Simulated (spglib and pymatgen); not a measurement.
Space group P-3m1 (No. 164); a = 4.2291 Å, b = 4.2291 Å, c = 6.6725 Å, α = 90.00°, β = 90.00°, γ = 120.00°

```
atom  site  symmetry       x       y       z
----  ----  --------  ------  ------  ------
Tb      1a      -3m.  0.0000  0.0000  0.0000
Al      2d       3m.  0.6667  0.3333  0.3565
Ge      2d       3m.  0.3333  0.6667  0.2606
```

Q: Expand the sites to the full conventional cell.

A: 5 atoms, in fractional coordinates:

```tsv
atom	x	y	z
Tb	0.0000	0.0000	0.0000
Al	0.3333	0.6667	0.6435
Al	0.6667	0.3333	0.3565
Ge	0.3333	0.6667	0.2606
Ge	0.6667	0.3333	0.7394
```

The structure is the DFT-relaxed one (GGA, GGA+U or r2SCAN) of Materials Project entry mp-7157. Worked out with spglib and pymatgen to 0.01 Å.
